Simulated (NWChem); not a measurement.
C=[CH][Al]([Cl])[Cl] (C2H3AlCl2), optimised at PBE0/def2-SVP with NWChem:

| Item | Value |
|---|---|
| highest occupied level (eV) | -8.46 |
| orbital gap (eV) | 6.90 |
| dipole (D) | 2.24 |
| highest harmonic frequency (cm⁻¹) | 3225 |
| zero-point energy (kcal/mol) | 28.5 |

All stand in one matching conformer (torsions within 35°), which need not be the lowest.

Question: One Cl atom is replaced by H, giving C=[CH][AlH][Cl] (C$_{2}$H$_{4}$AlCl), optimised at the same level. How do these values move?

Answer: 
| quantity | new value | change |
|---|---|---|
| highest occupied level (eV) | -8.21 | +0.25 |
| orbital gap (eV) | 6.60 | -0.30 |
| dipole (D) | 1.82 | -0.42 |
| highest harmonic frequency (cm⁻¹) | 3220 | -5 |
| zero-point energy (kcal/mol) | 31.7 | +3.2 |
